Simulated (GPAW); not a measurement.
# Magnetic state of 1 ML Fe on W(001), 3 substrate layers from several starts, part 2 of 2

Aim: find out whether 1 ML Fe on W(001), 3 substrate layers carries moments, and which collinear order costs least.

GPAW 26.7.0; PBE; plane waves with GPAW's PAW setups, scalar-relativistic.

So far, largest spin moment in the augmentation sphere (μB): step 2 (order 1, typed as ferro +) 2.27.

## 3. Order 2, typed as antiferro q=(0,1/2,0) +-

Another pattern of signs weighs the neighbour shells otherwise.

The cell is doubled to 8 atoms to hold this order. Its mesh is chosen so that both cells sample the same points.

Contents of order2.py:

```python
import json
import numpy as np
from ase import Atoms
from ase.parallel import paropen, parprint
from gpaw import GPAW

atoms = Atoms(['W', 'W', 'W', 'W', 'W', 'W', 'Fe', 'Fe'],
    cell=[[3.16469, 0.0, 0.0],
         [0.0, 6.32938, 0.0],
         [0.0, 0.0, 18.547121]],
    scaled_positions=[[0.0, 0.0, 0.377417],
         [0.0, 0.5, 0.377417],
         [0.5, 0.25, 0.462732],
         [0.5, 0.75, 0.462732],
         [0.0, 0.0, 0.548047],
         [0.0, 0.5, 0.548047],
         [0.5, 0.25, 0.622583],
         [0.5, 0.75, 0.622583]],
    pbc=True,
    magmoms=[0.0, 0.0, 0.0, 0.0, 0.0, 0.0, 2.8, -2.8])
atoms.calc = GPAW(mode={'name': 'pw', 'ecut': 500},
    xc='PBE',
    kpts={'size': (10, 5, 1), 'gamma': True},
    occupations={'name': 'fermi-dirac', 'width': 0.05},
    convergence={'density': 1e-05, 'energy': 1e-05},
    maxiter=250,
    symmetry={'tolerance': 1e-4},
    txt='order2.txt')
e = atoms.get_potential_energy(force_consistent=True)
res = {'free_energy': e, 'energy_sigma0': atoms.get_potential_energy(), 'fermi_energy': atoms.calc.get_fermi_level()}
res['moments'] = atoms.get_magnetic_moments().tolist()
res['total'] = atoms.get_magnetic_moment()
parprint('site moments (muB):', np.round(res['moments'], 3))
parprint(f"total moment: {res['total']:.3f} muB")
parprint(f'free energy: {e:.6f} eV')
atoms.calc.write('order2.gpw')
with paropen('results.json', 'w') as f:
    json.dump(res, f)
```

Started as:

```sh
> OMP_NUM_THREADS=1 mpirun -n 4 gpaw python order2.py > order2.log
```

Output:

```text
site moments (muB): [-0.000e+00 -0.000e+00  2.000e-03 -2.000e-03  0.000e+00  0.000e+00
  2.455e+00 -2.455e+00]
total moment: -0.000 muB
free energy: -78.461949 eV

--- order2.txt ---
Input parameters:
  mode=PW(ecut=500),
  convergence={'density': 1e-05, 'energy': 1e-05},
  kpts=MonkhorstPack(size=(10, 5, 1), gamma=True),
  maxiter=250,
  occupations=Occupations(name='fermi-dirac', width=0.05),
  symmetry=Symmetry(tolerance=0.0001),
  xc=XC(name='PBE')

Diagonalizing LCAO Hamiltonian
Converting LCAO to pw mode
     .-------.
    /|       |
   / |       |
  /  |       |
 *   |       |
 |   |       |
 |   |       |
 |   |       |
 |   |       |
 |   |       |
 |   |  Fe   |
 |   |       |
 | W |Fe     |
 |   |  W    |
 W   |       |
 |   |W      |
 | W |       |
 |   |       |
 W   |       |
 |   |       |
 |   |       |
 |   |       |
 |   |       |
 |   .-------.
 |  /       /
 | /       /
 |/       /
 *-------*

Atoms  # Å, Bohr magnetons
|   | symbol |        x |        y |         z |    initial magnetic moments |
|---|--------|----------|----------|-----------|-----------------------------|
| 0 |      W | 0.000000 | 0.000000 |  6.999999 | ( 0.0000,  0.0000,  0.0000) |
| 1 |      W | 0.000000 | 3.164690 |  6.999999 | ( 0.0000,  0.0000,  0.0000) |
| 2 |      W | 1.582345 | 1.582345 |  8.582346 | ( 0.0000,  0.0000,  0.0000) |
| 3 |      W | 1.582345 | 4.747035 |  8.582346 | ( 0.0000,  0.0000,  0.0000) |
| 4 |      W | 0.000000 | 0.000000 | 10.164694 | ( 0.0000,  0.0000,  0.0000) |
| 5 |      W | 0.000000 | 3.164690 | 10.164694 | ( 0.0000,  0.0000,  0.0000) |
| 6 |     Fe | 1.582345 | 1.582345 | 11.547122 | ( 0.0000,  0.0000,  2.8000) |
| 7 |     Fe | 1.582345 | 4.747035 | 11.547122 | ( 0.0000,  0.0000, -2.8000) |

Unit cell  # Å
| periodic |        x |        y |         z |   lengths |    angles |
|----------|----------|----------|-----------|-----------|-----------|
|      yes | 3.164690 | 0.000000 |  0.000000 |  3.164690 | 90.000000 |
|      yes | 0.000000 | 6.329380 |  0.000000 |  6.329380 | 90.000000 |
|      yes | 0.000000 | 0.000000 | 18.547121 | 18.547121 | 90.000000 |

Number of symmetries: 2

BZ-sampling:
  Number of BZ points: 50
  Number of IBZ points: 18

  Monkhorst-Pack size: [10, 5, 1]
  Monkhorst-Pack shift: [0.05, 0.0, 0.0]

Plane wave coefficients: 9504
Cutoff: 500.0 eV

Spin-components: 2 (collinear spins)
Bands:           64
Projectors:      48
Spin-degeneracy: 1
Datatype:        complex128

Parallelization:
  kpt:    4
  domain: 1
  band:   1

Density:
  Valence electrons: 100.0
  Components: 2
  Grid points: [18 35 96]
  Charge: 0.0  # |e|

Potential:
  Grid points: [18 35 96]

[... setups left out ...]
Reference energy: -2701868.939130  # eV

eigensolver:
  PPCG
  Converge bands: occupied
  niter=2

density mixing:
  MSR1-Mixer
  Pratt-step length: 0.05
  Maximum mixing coefficient: 0.75
  Old densities: 10
  SVD Regularization: 0.005
  Good broyden scale: 1.0
  Trust region scale: 1.0
  Backstep threshold: 4.0
  History deletion threshold: 6.0
  Fourier metric: weight=20.0, sigma=0.015

occupation numbers:
  Fermi-Dirac:
    width: 0.0500  # eV

poisson solver:
  ecut: 4000.0  # eV

xc functional:
  name: PBE with 2 nearest neighbor stencil

convergence criteria:
- Maximum integral of absolute [dens]ity change: 1e-05 electrons / valence electron
- Maximum [total energy] change in last 3 cyles: 1e-05 eV / valence electron
- Maximum integral of absolute [eigenst]ate change: 4e-08 eV^2 / valence electron
maximum number of iterations: 250

SCF iterations
|iter     |      energy | eigst |  dens |  magmom |
|---------|-------------|-------|-------|---------|
|iter:   1|       0s |  -84.187064 | +0.15 |       |  +0.0000|
|iter:   2|      12s |  -87.235431 | -0.39 | -0.87 |  -0.0000|
|iter:   3|      24s |  -80.953351 | -1.11 | -0.87 |  -0.0000|
|iter:   4|      35s |  -79.335008 | -0.86 | -1.06 |  -0.0000|
|iter:   5|      47s |  -78.888187 | -1.78 | -1.15 |  +0.0000|
|iter:   6|      59s |  -78.449138 | -1.73 | -1.28 |  -0.0000|
|iter:   7|      70s |  -78.347875 | -1.79 | -1.42 |  +0.0000|
|iter:   8|      82s |  -78.348752 | -2.35 | -1.58 |  -0.0000|
|iter:   9|      94s |  -78.401071 | -2.31 | -1.69 |  +0.0000|
|iter:  10|     105s |  -78.409615 | -2.76 | -1.85 |  -0.0000|
|iter:  11|     117s |  -78.422121 | -3.08 | -1.99 |  +0.0000|
|iter:  12|     129s |  -78.421033 | -3.65 | -2.21 |  -0.0000|
|iter:  13|     140s |  -78.422880 | -4.01 | -2.70 |  +0.0000|
|iter:  14|     152s |  -78.423239 | -4.02 | -2.66 |  -0.0000|
|iter:  15|     164s |  -78.423512c| -4.22 | -2.65 |  +0.0000|
|iter:  16|     176s |  -78.423832c| -4.29 | -2.80 |  -0.0000|
|iter:  17|     187s |  -78.423898c| -4.28 | -3.24 |  +0.0000|
|iter:  18|     199s |  -78.423681c| -4.79 | -3.20 |  -0.0001|
|iter:  19|     211s |  -78.424047c| -4.74 | -3.40 |  +0.0006|
|iter:  20|     222s |  -78.423665c| -4.93 | -2.94 |  -0.0001|
|iter:  21|     234s |  -78.423634c| -5.59 | -3.43 |  +0.0000|
|iter:  22|     246s |  -78.423661c| -6.51 | -3.79 |  +0.0000|
|iter:  23|     258s |  -78.423646c| -7.25 | -4.29 |  +0.0000|
|iter:  24|     269s |  -78.423647c| -6.80 | -4.40 |  -0.0000|
|iter:  25|     281s |  -78.423650c| -6.97 | -4.25 |  -0.0000|
|iter:  26|     292s |  -78.423647c| -7.32 | -4.40 |  -0.0000|
|iter:  27|     298s |  -78.423644c| -7.85c| -5.00 |  -0.0000|
|iter:  28|     304s |  -78.423646c| -7.97c| -4.95 |  -0.0000|
|iter:  29|     309s |  -78.423645c| -8.50c| -5.36c|  -0.0000|

Converged in 29 steps
Energy contributions relative to reference atoms: (reference = -2701868.939130)

Energy contributions:
  Kinetic:          -1.549909
  Coulomb:         -10.984404
  Zero:             -0.061987
  External:          0.000000
  Xc:              -65.789042
  Entropy:          -0.076608
  Spinorbit:         0.000000
  ----------------------------
  Free energy:     -78.461949
  Extrapolated:    -78.423645

dipole moment: (-47.179479, -47.179491, -0.012887)  # |e|*Ang

Total magnetic moment: (0.000000, 0.000000, -0.000003)

Local magnetic moments
|        x |        y |         z |
|----------|----------|-----------|
| 0.000000 | 0.000000 | -0.000002 |  # W    0
| 0.000000 | 0.000000 | -0.000002 |  # W    1
| 0.000000 | 0.000000 |  0.002229 |  # W    2
| 0.000000 | 0.000000 | -0.002228 |  # W    3
| 0.000000 | 0.000000 |  0.000000 |  # W    4
| 0.000000 | 0.000000 |  0.000001 |  # W    5
| 0.000000 | 0.000000 |  2.454776 |  # Fe   6
| 0.000000 | 0.000000 | -2.454774 |  # Fe   7

Fermi level: 1.605
Eigenvalues  # (at kpt = [0.000, 0.000, 0.000])
| band index |      eig [eV] | occ [0-1] |      eig [eV] | occ [0-1] |
|------------|---------------|-----------|---------------|-----------|
|          0 |       -72.188 |     1.000 |       -72.188 |     1.000 |
|        ... |               |           |               |           |
|         42 |         0.461 |     1.000 |         0.461 |     1.000 |
|         43 |         0.827 |     1.000 |         0.827 |     1.000 |
|         44 |         0.831 |     1.000 |         0.831 |     1.000 |
|         45 |         0.965 |     1.000 |         0.965 |     1.000 |
|         46 |         1.153 |     1.000 |         1.153 |     1.000 |
|         47 |         1.288 |     0.998 |         1.288 |     0.998 |
|         48 |         1.392 |     0.986 |         1.392 |     0.986 |
|         49 |         1.519 |     0.849 |         1.519 |     0.849 |
|         50 |         1.822 |     0.013 |         1.822 |     0.013 |
|         51 |         1.887 |     0.004 |         1.887 |     0.004 |
|         52 |         1.891 |     0.003 |         1.891 |     0.003 |
|         53 |         2.024 |     0.000 |         2.024 |     0.000 |
|         54 |         2.273 |     0.000 |         2.273 |     0.000 |
|         55 |         2.378 |     0.000 |         2.378 |     0.000 |
|         56 |         2.816 |     0.000 |         2.816 |     0.000 |
|         57 |         2.986 |     0.000 |         2.986 |     0.000 |
|        ... |               |           |               |           |
|         63 |         4.412 |     0.000 |         4.412 |     0.000 |

No gap
No difference between direct/indirect transitions
```

The job ended after 5.5 min (4 MPI ranks of Arm Neoverse V1, shared host; peak memory 1.8 GiB).

Spin moment in the augmentation sphere by atom:

| atom | spin moment in the augmentation sphere (μB) |
| --- | --- |
| W1 | 0.00 |
| W2 | 0.00 |
| W3 | 0.00 |
| W4 | 0.00 |
| W5 | 0.00 |
| W6 | 0.00 |
| Fe7 | 2.45 |
| Fe8 | -2.45 |

Numbers from this step:

* magnetization: 0 μB
* final state: antiferromagnetic

It lies 67.5 meV a seeded atom under the first start, and its largest moment is 2.45 μB against 2.27 μB.

## 4. Start 3: antiferro q=(1/2,1/2,0) +-

Reversing part of the moments tests the sign of the couplings between them.

The cell is doubled to 8 atoms to hold this order. Its mesh is chosen so that both cells sample the same points.

Contents of order3.py:

```python
import json
import numpy as np
from ase import Atoms
from ase.parallel import paropen, parprint
from gpaw import GPAW

atoms = Atoms(['W', 'W', 'W', 'W', 'W', 'W', 'Fe', 'Fe'],
    cell=[[6.32938, 0.0, 0.0],
         [3.16469, 3.16469, 0.0],
         [0.0, 0.0, 18.547121]],
    scaled_positions=[[0.0, 0.0, 0.377417],
         [0.5, 0.0, 0.377417],
         [0.0, 0.5, 0.462732],
         [0.5, 0.5, 0.462732],
         [0.0, 0.0, 0.548047],
         [0.5, 0.0, 0.548047],
         [0.0, 0.5, 0.622583],
         [0.5, 0.5, 0.622583]],
    pbc=True,
    magmoms=[0.0, 0.0, 0.0, 0.0, 0.0, 0.0, 2.8, -2.8])
atoms.calc = GPAW(mode={'name': 'pw', 'ecut': 500},
    xc='PBE',
    kpts={'size': (5, 10, 1), 'gamma': True},
    occupations={'name': 'fermi-dirac', 'width': 0.05},
    convergence={'density': 1e-05, 'energy': 1e-05},
    maxiter=250,
    symmetry={'tolerance': 1e-4},
    txt='order3.txt')
e = atoms.get_potential_energy(force_consistent=True)
res = {'free_energy': e, 'energy_sigma0': atoms.get_potential_energy(), 'fermi_energy': atoms.calc.get_fermi_level()}
res['moments'] = atoms.get_magnetic_moments().tolist()
res['total'] = atoms.get_magnetic_moment()
parprint('site moments (muB):', np.round(res['moments'], 3))
parprint(f"total moment: {res['total']:.3f} muB")
parprint(f'free energy: {e:.6f} eV')
atoms.calc.write('order3.gpw')
with paropen('results.json', 'w') as f:
    json.dump(res, f)
```

Started as:

```sh
> OMP_NUM_THREADS=1 mpirun -n 4 gpaw python order3.py > order3.log
```

Output:

```text
site moments (muB): [-0.    -0.     0.029 -0.029 -0.    -0.     2.501 -2.501]
total moment: -0.000 muB
free energy: -78.582687 eV

--- order3.txt ---
Input parameters:
  mode=PW(ecut=500),
  convergence={'density': 1e-05, 'energy': 1e-05},
  kpts=MonkhorstPack(size=(5, 10, 1), gamma=True),
  maxiter=250,
  occupations=Occupations(name='fermi-dirac', width=0.05),
  symmetry=Symmetry(tolerance=0.0001),
[...]
|         43 |         0.845 |     1.000 |         0.845 |     1.000 |
[...]
|         53 |         2.688 |     0.000 |         2.688 |     0.000 |
|         54 |         2.688 |     0.000 |         2.688 |     0.000 |
|         55 |         3.232 |     0.000 |         3.232 |     0.000 |
|        ... |               |           |               |           |
|         63 |         5.047 |     0.000 |         5.047 |     0.000 |

No gap
No difference between direct/indirect transitions

[key lines of the parts left out:]
Free energy:     -78.582687
Converged in 27 steps
dipole moment: (-133.367166, -47.173874, -0.021165)  # |e|*Ang
Fermi level: 1.572
```

Elapsed: 9.2 min, on 4 MPI ranks; peak memory 2.1 GiB.

Spin moment in the augmentation sphere by atom:

| atom | spin moment in the augmentation sphere (μB) |
| --- | --- |
| W1 | 0.00 |
| W2 | 0.00 |
| W3 | 0.03 |
| W4 | -0.03 |
| W5 | 0.00 |
| W6 | 0.00 |
| Fe7 | 2.50 |
| Fe8 | -2.50 |

Read from the output:

* magnetization: 0 μB
* final state: antiferromagnetic

It lies 128 meV a seeded atom under the first start, and its largest moment is 2.50 μB against 2.27 μB.

## 5. Run 4 (no spin polarisation)

This run holds no moments, which gives a state to set the others against.

Contents of nospin.py:

```python
import json
import numpy as np
from ase import Atoms
from ase.parallel import paropen, parprint
from gpaw import GPAW

atoms = Atoms(['W', 'W', 'W', 'Fe'],
    cell=[[3.16469, 0.0, 0.0],
         [0.0, 3.16469, 0.0],
         [0.0, 0.0, 18.547121]],
    scaled_positions=[[0.0, 0.0, 0.377417],
         [0.5, 0.5, 0.462732],
         [0.0, 0.0, 0.548047],
         [0.5, 0.5, 0.622583]],
    pbc=True)
atoms.calc = GPAW(mode={'name': 'pw', 'ecut': 500},
    xc='PBE',
    kpts={'size': (10, 10, 1), 'gamma': True},
    occupations={'name': 'fermi-dirac', 'width': 0.05},
    convergence={'density': 1e-05, 'energy': 1e-05},
    maxiter=250,
    symmetry={'tolerance': 1e-4},
    txt='nospin.txt')
e = atoms.get_potential_energy(force_consistent=True)
res = {'free_energy': e, 'energy_sigma0': atoms.get_potential_energy(), 'fermi_energy': atoms.calc.get_fermi_level()}
parprint(f'free energy: {e:.6f} eV')
atoms.calc.write('nospin.gpw')
with paropen('results.json', 'w') as f:
    json.dump(res, f)
```

Started as:

```sh
> OMP_NUM_THREADS=1 mpirun -n 4 gpaw python nospin.py > nospin.log
```

Output:

```text
free energy: -38.856939 eV

--- nospin.txt ---
Input parameters:
  mode=PW(ecut=500),
  convergence={'density': 1e-05, 'energy': 1e-05},
  kpts=MonkhorstPack(size=(10, 10, 1), gamma=True),
  maxiter=250,
  occupations=Occupations(name='fermi-dirac', width=0.05),
  symmetry=Symmetry(tolerance=0.0001),
  xc=XC(name='PBE')

Diagonalizing LCAO Hamiltonian
Converting LCAO to pw mode
   .-------.
  /|       |
 * |       |
[...]
|          0 |       -72.462 |     2.000 |
|        ... |               |           |
|         18 |         0.629 |     2.000 |
|         19 |         0.658 |     2.000 |
|         20 |         0.658 |     2.000 |
|         21 |         0.747 |     2.000 |
[...]
|         30 |         3.717 |     0.000 |
|         31 |         4.366 |     0.000 |
|         32 |         4.695 |     0.000 |
|         33 |         4.695 |     0.000 |

No gap
No difference between direct/indirect transitions

[key lines of the parts left out:]
Free energy:     -38.856939
Converged in 22 steps
dipole moment: (-23.600406, -23.600406, -0.009519)  # |e|*Ang
Fermi level: 1.609
```

The job ended after 42 s (4 MPI ranks; peak memory 0.89 GiB; 2.8 min of CPU time).

This step gave:

* final state: non-magnetic (no spin polarisation)

It lies 307 meV a seeded atom over the first start.

## 6. Ranking

These are free energies at a smearing of 0.05 eV, so its entropy term is in the differences. They are divided by the number of seeded atoms, so that cells of unlike size compare. Wavevectors q in the names are fractions of the reciprocal vectors of the first run's cell.

Orders:

| start | final state | typed order kept | energy over the lowest (meV a seeded atom) | largest site moment (μB) | net moment (μB a primitive cell) | mesh matched | CPU time (s) |
| --- | --- | --- | --- | --- | --- | --- | --- |
| ferro + | ferromagnetic | yes | 127.9 | 2.268 | 1.549 | yes | 391.1 |
| antiferro q=(0,1/2,0) +- | antiferromagnetic | yes | 60.37 | 2.455 | 0 | yes | 1315 |
| antiferro q=(1/2,1/2,0) +- | antiferromagnetic | yes | 0 | 2.501 | 0 | yes | 2202 |
| no spin polarisation | non-magnetic | - | 434.4 | 0 | 0 | yes | 167.1 |

## 7. What came out

```
lowest state found                 : antiferromagnetic (typed antiferro q=(1/2,1/2,0) +-)
largest site moment                : 2.50 μB
next state                         : antiferromagnetic, 60.4 meV a seeded atom higher
energy gained by spin polarisation : 434 meV a seeded atom
```

The lowest state found is antiferromagnetic, reached from the start antiferro q=(1/2,1/2,0) +-, with moments up to 2.50 μB. The next state costs 60 meV a seeded atom. This is the lowest of 4 finished starts, no proof of the ground state.

[Logs and program files are shortened in this print: banners, set-up blocks, solver, clock and traceback lines can be left out without a mark of their own.]

[Logs are printed without paths, hosts, clocks, repeated set-up lines and the standing remarks that a program may print on its own settings, such as how far it seeks lower states.]

[Hosts, paths, dates, database ids (printed as entryN), source tags and the programs' standing remarks are cut or masked in the printed files.]

[Where a cell is said to come from a database of computed structures, the database is the Materials Project.]
